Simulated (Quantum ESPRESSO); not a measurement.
Field gradients of Tl2SnCl6 from the PAW reconstruction of the field gradient on a scalar-relativistic PBE ground state (a modified build of Quantum ESPRESSO, JTH datasets), 25 Ha, k-mesh 4×4×4 through Γ:

```
CELL_PARAMETERS angstrom
      0.00000     4.95881     5.10907
      4.95881     0.00000     5.10907
      4.95881     4.95881     0.00000
ATOMIC_POSITIONS crystal
  Tl 0.75000 0.75000 0.75000
  Tl 0.25000 0.25000 0.25000
  Sn 0.00000 0.00000 0.00000
  Cl 0.75823 0.75823 0.24177
  Cl 0.24177 0.24177 0.75823
  Cl 0.24740 0.75260 0.75260
  Cl 0.75260 0.24740 0.24740
  Cl 0.75260 0.24740 0.75260
  Cl 0.24740 0.75260 0.24740
```
The cell was made here from a computed Materials Project entry: strained by +2 % along the cube axis and by -1 % across it, atoms relaxed (PBE without dispersion, pw.x of Quantum ESPRESSO, symmetry kept). The parent is Tl2SnCl6 in Fm-3m; whether this form has been observed was not checked. Stability against distortions was not tested.

Vzz is the sum of three terms, each taken along its main axis: the smooth valence density, the ions (nucleus and frozen core) with the augmentation charges of all other spheres, and the all-electron minus smooth density in the atom's own sphere. The split hangs on the datasets.  Cores are frozen. Against all-electron runs on small test molecules, this scheme's |Vzz| missed by −3 to −9 % on Cl. Tl, Sn had no test against all-electron runs. Spin–orbit coupling is left out, a limit on Tl, Sn.

| site | smooth valence density | ions and other spheres | own sphere | Vzz (a.u.) |
|---|---|---|---|---|
| Tl (atoms 1, 2) | -0.002 | 0.002 | (withheld) | (withheld) |
| Sn (atom 3) | 0.007 | -0.007 | (withheld) | (withheld) |
| Cl1 (atoms 4, 5) | -0.054 | 0.171 | (withheld) | (withheld) |
| Cl2 (atoms 6, 7, 8, 9) | -0.049 | 0.174 | (withheld) | (withheld) |

**Question.** Some entries are withheld; supply them.

**Answer.** 
- Tl (atoms 1, 2), own sphere: 0.044
- Tl (atoms 1, 2), Vzz (a.u.): 0.044
- Sn (atom 3), own sphere: 0.146
- Sn (atom 3), Vzz (a.u.): 0.146
- Cl1 (atoms 4, 5), own sphere: 1.397
- Cl1 (atoms 4, 5), Vzz (a.u.): 1.514
- Cl2 (atoms 6, 7, 8, 9), own sphere: 1.485
- Cl2 (atoms 6, 7, 8, 9), Vzz (a.u.): 1.611
